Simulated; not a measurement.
# Boron (R-3m, 12 atoms a cell): the dielectric response by several routes, part 2 of 2

Wanted: ε∞ of Boron (R-3m, 12 atoms a cell) from perturbation theory, a sum over states and the RPA step of G0W0, with cost.

Linear response on LDA, plane waves, PAW. Known limits of the many-body steps: not at the basis limit.

So far. Step 2 (Response to a homogeneous field): One over ε∞ averages 0.11, well under the quarter of exact exchange in PBE0, which by this rule of thumb may open the gap too far. Step 3 (Independent-particle spectrum): The sum gives ε∞ = 10.77 and 8.24 without local fields.

## Step 3: Independent-particle spectrum (continued)

Level of this step: independent-particle optics on LDA, plane waves, PAW.

Independent particles, no local fields, Gaussian width 0.2 eV. The ε₂ by photon energy; read off at these points:

```csv
photon energy (eV),xx=yy,zz
1.50,3.6e-5,0
2.00,0.0109,2.6e-4
2.50,0.234,0.0447
3.00,2.98,1.25
3.50,9.77,3.36
4.00,14.9,4.61
4.10,14.9,5.32
4.50,13.0,8.95
5.00,17.3,8.48
5.10,17.4,8.78
5.50,15.6,9.08
6.00,13.8,10.0
6.50,11.9,10.6
6.70,12.2,11.9
7.00,12.7,10.3
7.50,9.75,9.03
8.00,8.85,7.81
8.50,7.99,7.96
9.00,6.34,10.4
9.30,5.38,11.3
9.50,5.11,11.1
10.00,4.36,7.80
10.50,3.94,6.14
11.00,3.72,4.79
11.50,3.80,4.73
12.00,3.12,3.93
12.50,2.62,3.19
13.00,2.41,2.79
13.50,1.95,2.27
14.00,1.75,2.07
14.50,1.47,1.71
15.00,1.38,1.69
15.50,1.29,1.53
16.00,1.15,1.42
16.50,1.01,1.29
17.00,0.905,1.16
17.50,0.859,1.07
18.00,0.824,0.958
18.50,0.784,0.914
19.00,0.702,0.663
19.50,0.651,0.561
20.00,0.638,0.507
20.50,0.547,0.456
21.00,0.488,0.418
21.50,0.442,0.436
22.00,0.427,0.396
22.50,0.396,0.373
23.00,0.341,0.332
23.50,0.322,0.315
24.00,0.311,0.301
24.50,0.283,0.268
25.00,0.272,0.249
```

Independent particles, no local fields, Gaussian width 0.2 eV. Loss function against photon energy; read off at these points:

```csv
photon energy (eV),xx=yy,zz
2.0,6.6e-5,0
2.5,0.00105,4.3e-4
3.0,0.00845,0.00848
3.5,0.0225,0.0207
4.0,0.0348,0.0252
4.5,0.0428,0.0427
5.0,0.0463,0.0553
5.5,0.0611,0.0614
6.0,0.0710,0.0729
6.5,0.0842,0.0703
7.0,0.0782,0.0934
7.5,0.0954,0.106
8.0,0.108,0.121
8.5,0.107,0.111
9.0,0.116,0.0919
9.5,0.142,0.0886
10.0,0.159,0.105
10.5,0.189,0.124
11.0,0.202,0.153
11.5,0.196,0.161
12.0,0.201,0.165
12.5,0.220,0.180
13.0,0.234,0.200
13.5,0.252,0.223
14.0,0.280,0.257
14.5,0.310,0.285
15.0,0.374,0.332
15.5,0.389,0.355
16.0,0.433,0.386
16.5,0.466,0.414
17.0,0.556,0.445
17.5,0.646,0.499
18.0,0.714,0.517
18.5,0.764,0.537
19.0,0.848,0.553
19.5,0.997,0.690
20.0,1.01,0.827
20.5,1.15,1.07
21.0,1.38,1.37
21.5,1.59,1.53
22.0,1.91,1.80
22.5,2.02,2.09
23.0,2.60,2.58
23.5,2.95,2.97
24.0,3.19,3.26
24.5,3.53,3.74
25.0,3.53,3.78
```

## Step 4: RPA screening from the G0W0 run

Now the one-shot GW correction: screening in the RPA, then the self-energy of the levels asked for.

This step: G0W0 on LDA, plane waves, PAW.

File input.yaml:

```yaml
crystal:
  lattice:
    - [2.45895, 1.4196754444, 4.1935]
    - [-2.45895, 1.4196754444, 4.1935]
    - [0.0, -2.8393508888, 4.1935]
  atoms:
    - { symbol: B, position: [0.01019, 0.65361, 0.01019] }
    - { symbol: B, position: [0.01019, 0.01019, 0.65361] }
    - { symbol: B, position: [0.65361, 0.01019, 0.01019] }
    - { symbol: B, position: [0.98981, 0.34639, 0.98981] }
    - { symbol: B, position: [0.34639, 0.98981, 0.98981] }
    - { symbol: B, position: [0.98981, 0.98981, 0.34639] }
    - { symbol: B, position: [0.22118, 0.6306, 0.22118] }
    - { symbol: B, position: [0.22118, 0.22118, 0.6306] }
    - { symbol: B, position: [0.6306, 0.22118, 0.22118] }
    - { symbol: B, position: [0.77882, 0.3694, 0.77882] }
    - { symbol: B, position: [0.3694, 0.77882, 0.77882] }
    - { symbol: B, position: [0.77882, 0.77882, 0.3694] }
kpoints:
  mp_grid: { grid: [4, 4, 4] }
hamiltonian:
  xc: lda
scf:
  occupations: { method: fixed }
gw:
  n_empty_bands: 564
  ecut_chi: 200.0
  qp_bands: [v4, c4]
  qp_kpoints: band_edges
  screening: { model: contour_deformation }
```

Command:

```bash
$ dft run input.yaml --threads 3 --pin off --max-ram 64512MiB --backend cuda --events-out ev --progress --plain --runs-dir out --devices 1 --max-vram 24GiB  # rebuilt from the run's record
```

Numbers of over 12 decimals in the logs are rounded to 6 here.

What it wrote:

```text
GPUs: using 1 of 1 available (devices: 1).
[...]
GPU FFT provider: cuFFT
GPU libraries: cuBLAS 13.8.2, cuFFT 12.4.0, cuSOLVER 12.3.4
Crystal: 12 atoms, lattice volume = 87.835 Å³
Basis set: ecut = 420 eV, 1731 PW (Γ)
Bands: 30, of which v1, the nominal top of the filled ones, is band 18 counted from 1 (17 counted from 0)
Symmetry: 12 space group operations
[...]
k-points: 13 of 64
[...]
0    22     13.4095    -8.2713    -5.2588   -14.0327  0.7717    13.9126    13.9121  root
[...]
12    19     11.3281    -7.9198    -4.4964   -12.8423  0.7917    11.7559    11.7543  root
    12    20     11.4827    -8.5331    -4.4884   -13.4479  0.7899    11.9107    11.9091  root
    12    21     11.4827    -8.5331    -4.4884   -13.4479  0.7899    11.9107    11.9091  root
    12    22     13.5849    -7.3755    -6.0868   -13.9338  0.7500    14.0603    14.0565  root
[key lines of the parts left out:]
SCF converged after 6 iterations
Free energy (F): -1797.135496 eV
Fermi energy:    8.727306 eV
```

Wall time 19 s (1 × NVIDIA H100 80GB HBM3 (shared by 3 runs) with 3 threads of AMD EPYC 7R13 (Zen 3), shared host); peak memory 2 GiB.

Numbers from this step:

* bands summed: 582
* RPA ε∞ on this mesh (eigenvalues): 7.469, 10.25, 10.25
* plane waves in the screening matrix: 549
* G0W0 gap on the mesh: 1.932 eV
* k of the valence top: -0.5, -0.5, -0.5
* k of the conduction bottom: 0, 0, 0
* starting gap on the mesh: 1.442 eV
* least direct G0W0 gap on the computed points: 2.307 eV

The gap on the mesh goes from 1.44 eV to 1.93 eV, a correction of +0.49 eV. Between the two edge states, bare exchange in place of the xc potential would open the gap by 4.86 eV, and correlation takes back 4.37 eV.

Mean over the mesh in bins of 0.25 1/Å. The static inverse dielectric function, diagonal by length of q+G:

```csv
length of q+G (Å⁻¹),"static inverse dielectric function, diagonal"
0.37,0.161
0.49,0.154
0.73,0.199
1.01,0.261
1.28,0.323
1.51,0.382
1.75,0.441
2.00,0.502
2.26,0.560
2.51,0.612
2.75,0.658
2.99,0.700
3.25,0.741
3.50,0.777
3.75,0.809
4.01,0.838
4.25,0.863
4.50,0.886
4.75,0.906
5.00,0.923
5.25,0.937
5.51,0.950
5.76,0.959
6.00,0.967
6.25,0.974
6.50,0.979
6.75,0.983
7.00,0.987
7.18,0.989
```

## Step 5: The values together

Times are wall times on 1 × NVIDIA H100 80GB HBM3 (shared by 3 runs) with 3 threads of AMD EPYC 7R13 (Zen 3), shared host, good to a factor of about two.

```csv
method,mesh,"ε∞, low",middle,high,mean,time
perturbation theory (local fields and xc kernel),6×6×6 (response on 216 points),7.65,10.22,10.22,9.36,16 s
sum over states (no local fields),6×6×6,8.24,10.77,10.77,9.92,29 s
"RPA with local fields, on the GW mesh",4×4×4,7.47,10.25,10.25,9.32,19 s
```

## Step 6: Summary of results

```
perturbation theory (local fields and xc kernel) : 7.65, 10.22, 10.22
sum over states (no local fields)                : 8.24, 10.77, 10.77
RPA with local fields, on the GW mesh            : 7.47, 10.25, 10.25
```

Mean Born effective charge: B1 -0.1675, B7 0.1675 e. Distinct peaks of the ε₂ (xx=yy) stand at 4.1 and 5.1 eV; the one at 5.1 eV is strongest. The sum without local fields gives 9.92 in the mean against 9.36 by perturbation theory; local fields lower ε∞ and the xc kernel gives part of it back, though the sum also carries the error of its own mesh. The RPA values on the 4×4×4 mesh average 1.00 times those of perturbation theory (means 9.32 and 9.36, which can hide unlike anisotropies). Without the xc kernel RPA should lie a little lower; here the means agree. LDA usually puts the gap too low, which tends to raise ε∞. Ions are clamped, so the lattice part of the static constant is not in these numbers.

[Paths, hosts, dates, memory and timing lines, banners, echoed tables and standing remarks are left out of the program output.]

[Logs are printed without paths, hosts, clocks, repeated set-up lines and the standing remarks that a program may print on its own settings, such as how far it seeks lower states.]

[Runs of the session that timed out or met a known fault of the program may be left out.]

[Cells called generated may have been cut or substituted from an entry of the Crystallography Open Database or the Materials Project.]

[Hosts, paths, dates, database ids (printed as entryN), source tags and the programs' standing remarks are cut or masked in the printed files.]
